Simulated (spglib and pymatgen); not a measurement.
```cif
data_Mg9
_chemical_formula_sum 'Mg9'
_space_group_name_H-M_alt 'R-3m :H'
_space_group_IT_number 166
_space_group_name_Hall '-R 3 2"'
_cell_length_a 3.18539
_cell_length_b 3.18539
_cell_length_c 23.09963
_cell_angle_alpha 90.000
_cell_angle_beta 90.000
_cell_angle_gamma 120.000
loop_
_atom_site_label
_atom_site_type_symbol
_atom_site_symmetry_multiplicity
_atom_site_Wyckoff_symbol
_atom_site_fract_x
_atom_site_fract_y
_atom_site_fract_z
_atom_site_occupancy
Mg1 Mg 3 a 0.00000 0.00000 0.00000 1
Mg2 Mg 6 c 0.00000 0.00000 0.22193 1
```

**Question.** Compute the powder pattern for Cu Kα radiation (λ = 1.54184 Å).

**Answer.** Simulated powder pattern, Cu Kα, λ = 1.54184 Å (kinematic, ideal powder, no thermal factors, no anomalous dispersion; the 30 strongest lines at most, above 1 %, up to 2θ = 90°):

```
2θ (°)  I/Imax (%)          hkl
------  ----------  -----------
32.69           38   (1 0 -1 1)
33.39           15   (0 1 -1 2)
34.96           51       (0009)
36.08          100   (1 0 -1 4)
37.99           88   (0 1 -1 5)
42.72          7.6   (1 0 -1 7)
45.47           14   (0 1 -1 8)
51.61           10  (1 0 -1 10)
54.95          3.4  (0 1 -1 11)
57.90           34   (1 1 -2 0)
62.14           19  (1 0 -1 13)
65.97           16  (0 1 -1 14)
68.10          4.0   (0 2 -2 1)
68.51          1.7   (2 0 -2 2)
69.45           37   (1 1 -2 9)
70.15           13   (0 2 -2 4)
71.37           12   (2 0 -2 5)
73.84          5.1   (0 0 0 18)
74.13          1.4  (1 0 -1 16)
74.57          1.3   (0 2 -2 7)
76.55          2.6   (2 0 -2 8)
78.46          2.3  (0 1 -1 17)
81.23          2.4  (0 2 -2 10)
87.73          2.1  (1 0 -1 19)
```

The structure is the DFT-relaxed one (GGA, GGA+U or r2SCAN) of Materials Project entry mp-1094122. Analysis: spglib and pymatgen, 0.01 Å.
